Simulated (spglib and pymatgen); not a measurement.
# Fe₃C in P6₃22

Space group P6₃22 (No. 182); a = b = 4.6619 Å, c = 4.3183 Å, α = β = 90.00°, γ = 120.00°

| atom | site | symmetry | x | y | z |
|---|---|---|---|---|---|
| Fe | 6g | .2. | 0.0000 | 0.3162 | 0.0000 |
| C | 2c | 3.2 | 0.3333 | 0.6667 | 0.2500 |

Problem. Generate every atomic position in the conventional cell.

Solution. 8 atoms, in fractional coordinates:

| atom | x | y | z |
|---|---|---|---|
| Fe | 0.0000 | 0.3162 | 0.0000 |
| Fe | 0.0000 | 0.6838 | 0.5000 |
| Fe | 0.3162 | 0.0000 | 0.0000 |
| Fe | 0.3162 | 0.3162 | 0.5000 |
| Fe | 0.6838 | 0.0000 | 0.5000 |
| Fe | 0.6838 | 0.6838 | 0.0000 |
| C | 0.3333 | 0.6667 | 0.2500 |
| C | 0.6667 | 0.3333 | 0.7500 |

Coordinates from mp-13154 of the Materials Project (computed, not measured). Worked out with spglib and pymatgen to 0.01 Å.
